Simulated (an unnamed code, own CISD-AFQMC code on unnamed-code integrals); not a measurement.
CH4Si, SMILES `C=[SiH2]` (lower singlet) (charge 0, multiplicity 1). This singlet lies 1.67 eV below the relaxed triplet at the level composite: frozen-core CCSD(T) with HF/cc-pVQZ and the correlation energy extrapolated as X^-3 from cc-pVTZ and cc-pVQZ, plus CCSDT(Q) minus CCSD(T) in cc-pVDZ // B3LYP-D3(BJ)/def2-TZVP (unnamed code).

Cartesian coordinates (Å):
SMILES: C=[SiH2]
```xyz
6

C     -0.9215     0.0327     0.0343
Si     0.7772    -0.0276    -0.0289
H     -1.4513     0.7023     0.6993
H     -1.5452    -0.5960    -0.5879
H      1.6340     0.8241     0.8138
H      1.5067    -0.9355    -0.9306
```
Charge 0, spin multiplicity 1.

Frozen-core energies in cc-pVDZ from the unnamed code at a geometry from B3LYP-D3(BJ)/def2-TZVP; the HF reference has <S^2> = 0.00 (restricted, and unstable towards unrestricted orbitals) and the T1 diagnostic is 0.014.

```
level  energy (Ha)
-----  -----------
HF      -329.05830
MP2     -329.30167
CCSD    -329.33576
```

### Question
Estimate the energies of CCSD(T), CCSDT, CCSDT(Q), phaseless AFQMC, CISD trial (own CISD-AFQMC code on the unnamed code integrals; ±0.29 mHa) and CCSDTQ, and give each level's difference from CCSDTQ.

### Answer

| level | energy (Ha) | difference from CCSDTQ (mHa) |
|---|---|---|
| MP2 | -329.30167 | 45.55 |
| CCSD | -329.33576 | 11.46 |
| CCSD(T) | -329.34556 | 1.66 |
| CCSDT | -329.34655 | 0.67 |
| CCSDT(Q) | -329.34728 | -0.05 |
| phaseless AFQMC, CISD trial (own CISD-AFQMC code on the unnamed code integrals; ±0.29 mHa) | -329.34751 | -0.28 |
| CCSDTQ | -329.34722 | 0.00 |
